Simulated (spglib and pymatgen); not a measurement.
Film: EuF2, Fm-3m (No. 225), a = b = c = 5.8010 Å, α = β = γ = 90.00°.

Substrate: Ge, Fd-3m, origin choice 1 (No. 227), a = b = c = 5.6749 Å, α = β = γ = 90.00°; face (110).

Q: How well do low-index faces of EuF2 match Ge (110)? Give a small common cell within about 3 % in length and 1 % in angle.

A: This is not unique; one that fits is lattice matching after Zur and McGill, cells up to 250 Å², about 3 % in length and 1 % in angle, strain as put on the film; geometry alone, chemistry at the interface ignored.

```
film face  film meshes  substrate meshes  area (Å²)  side 1 (Å)  side 2 (Å)  angle (°)  strain 1 (%)  strain 2 (%)
---------  -----------  ----------------  ---------  ----------  ----------  ---------  ------------  ------------
(001)                7                 5      113.9        4.01       28.37       90.0          -2.2          -1.2
(110)                1                 1       22.8        4.01        5.67       90.0          -2.2          -2.2
(111)                8                 5      113.9        4.01       28.37       90.0          -2.2          -0.2
(211)                4                 7      159.4        4.01       39.72       90.0          -2.2          -1.2
```

Ge: The structure is the DFT-relaxed one (GGA, GGA+U or r2SCAN) of Materials Project entry mp-32.

Coordinates from mp-504731 of the Materials Project (computed, not measured). Worked out with spglib and pymatgen to 0.01 Å.
